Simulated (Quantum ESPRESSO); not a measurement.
**Quadrupole interaction in Cs₂KInF₆**

```
CELL_PARAMETERS angstrom
      0.00000     4.72635     4.72635
      4.72635     0.00000     4.72635
      4.72635     4.72635     0.00000
ATOMIC_POSITIONS crystal
  K  0.50000 0.50000 0.50000
  Cs 0.25000 0.25000 0.25000
  Cs 0.75000 0.75000 0.75000
  In 0.00000 0.00000 0.00000
  F  0.22398 0.77602 0.77602
  F  0.77602 0.22398 0.22398
  F  0.77602 0.22398 0.77602
  F  0.22398 0.77602 0.22398
  F  0.77602 0.77602 0.22398
  F  0.22398 0.22398 0.77602
```
Geometry: a computed entry of the Materials Project; it was not checked against measured cells. It is Cs2KInF6 in Fm-3m; whether this form has been observed was not checked. Stability against distortions was not tested.

Computed: field gradients by PBE PAW (JTH datasets; density from pw.x of a modified build of Quantum ESPRESSO, gradients reconstructed from it by a script), 22.5 Ha, k-mesh 4×4×4 through Γ.

```tsv
site	site symmetry	Vzz (a.u.)	η_Q	∣C_Q∣ (MHz)
K (atom 1)	m-3m	0	–	0 (³⁹K)
Cs (atoms 2, 3)	-43m	0	–	0 (¹³³Cs)
In (atom 4)	m-3m	0	–	0 (¹¹⁵In)
F (atoms 5, 6, 7, 8, 9, 10)	4mm	0.789	0.00	–
```

Quadrupole moments taken as inputs (sizes, barn, from the tables of PySCF and pymatgen): ³⁹K 0.0585, ¹³³Cs 0.00343, ¹¹⁵In 0.77.

Principal values are ordered |Vxx| ≤ |Vyy| ≤ |Vzz|, η = (Vxx − Vyy)/Vzz, and C_Q = eQVzz/h is given by its size. Cores are frozen. Against all-electron runs on small test molecules, this scheme's |Vzz| missed by −6 to +4 % (−29 % in KF) on F.
